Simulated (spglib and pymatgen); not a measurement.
Space group P4/mbm (No. 127); a = b = 7.8219 Å, c = 3.8267 Å, α = β = γ = 90.00°

```tsv
atom	site	symmetry	x	y	z
Y	4h	m.2m	0.1700	0.3300	0.5000
In	2a	4/m..	0.0000	0.0000	0.0000
Au	4g	m.2m	0.3708	0.1292	0.0000
```

### Question
Do the factor-group analysis of the Γ-point phonons.

### Answer
Point group 4/mmm, 10 atoms in the primitive cell, 30 modes. Γ = 2A1g + 2A2g + 2B1g + 2B2g + 2Eg + A1u + 3A2u + 2B1u + 6Eu. Acoustic: A2u + Eu. IR active: 2A2u + 5Eu. Raman active: 2A1g + 2B1g + 2B2g + 2Eg. Silent: 2A2g + A1u + 2B1u. (Labels as in phonopy's character tables, standard setting.)

Structure: Materials Project mp-1079933, relaxed with DFT. Analysis: spglib and pymatgen, 0.01 Å.
